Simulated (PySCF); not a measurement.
Gas-phase reaction: SiF4 + 3 SiH + SiH2F ⇌ 5 SiHF

Computed with PySCF (xtb for GFN2) and rigid-rotor harmonic-oscillator thermochemistry at 1 bar. † marks an energy on the PBE0/def2-TZVP geometry and frequencies; other levels use their own. MP2 and CCSD(T) freeze the core. 6-31G* has spherical d functions here. Open shells (unrestricted): SiH (multiplicity 2, electronic degeneracy 4), SiH2F (multiplicity 2); the rest are closed-shell singlets. GFN2 has no spin-polarisation term. Spin-orbit splitting is ignored; it lowers the true energy and changes the entropy of SiH. B3LYP is the form with VWN-RPA correlation. SiH2F, SiHF: computed as isolated molecules; such fragments, hydroxides, amides, oligomers or adducts are transient or little studied in the gas. MP2 isn't extrapolated to the basis-set limit; its ΔH°(298 K) is -47.2 kJ in def2-SVP and -64.0 kJ in def2-TZVPP. CCSD(T) isn't extrapolated to the basis-set limit; its ΔH°(298 K) is -78.9 kJ in def2-SVP and -76.1 kJ in def2-TZVPP. The harmonic model lacks anharmonicity and excited electronic states, which grow with temperature; levels with a mode under 35 cm⁻¹ are left out.

```json
[
 {"level": "B3LYP/6-31G*", "ΔE electronic, kJ": "-74", "ΔH°(298 K), kJ": "-80", "ΔS°(298 K), J/K": "66", "ΔG°(600 K), kJ": "-118"},
 {"level": "BLYP/def2-TZVP†", "ΔE electronic, kJ": "-137", "ΔH°(298 K), kJ": "-143", "ΔS°(298 K), J/K": "66", "ΔG°(600 K), kJ": "-181"},
 {"level": "CCSD(T)/def2-SVP†", "ΔE electronic, kJ": "-73", "ΔH°(298 K), kJ": "-79", "ΔS°(298 K), J/K": "66", "ΔG°(600 K), kJ": "-117"},
 {"level": "GFN2-xTB", "ΔE electronic, kJ": "-365", "ΔH°(298 K), kJ": "-364", "ΔS°(298 K), J/K": "54", "ΔG°(600 K), kJ": "-394"},
 {"level": "M06-2X/def2-TZVP†", "ΔE electronic, kJ": "-76", "ΔH°(298 K), kJ": "-82", "ΔS°(298 K), J/K": "66", "ΔG°(600 K), kJ": "-121"},
 {"level": "MP2/def2-SVP†", "ΔE electronic, kJ": "-41", "ΔH°(298 K), kJ": "-47", "ΔS°(298 K), J/K": "66", "ΔG°(600 K), kJ": "-85"},
 {"level": "MP2/def2-TZVPP†", "ΔE electronic, kJ": "-58", "ΔH°(298 K), kJ": "-64", "ΔS°(298 K), J/K": "66", "ΔG°(600 K), kJ": "-102"},
 {"level": "PBE0/def2-QZVP†", "ΔE electronic, kJ": "-54", "ΔH°(298 K), kJ": "-60", "ΔS°(298 K), J/K": "66", "ΔG°(600 K), kJ": "-98"},
 {"level": "r2SCAN/def2-TZVP†", "ΔE electronic, kJ": "-16", "ΔH°(298 K), kJ": "-23", "ΔS°(298 K), J/K": "66", "ΔG°(600 K), kJ": "-61"},
 {"level": "LDA/def2-TZVP†", "ΔE electronic, kJ": "-127", "ΔH°(298 K), kJ": "-134", "ΔS°(298 K), J/K": "66", "ΔG°(600 K), kJ": "-172"},
 {"level": "ωB97M-V/def2-TZVP†", "ΔE electronic, kJ": "-138", "ΔH°(298 K), kJ": "-144", "ΔS°(298 K), J/K": "66", "ΔG°(600 K), kJ": "-183"}
]
```
ΔH° is lowest at GFN2-xTB and highest at r2SCAN/def2-TZVP†. No reference value is set beside these.
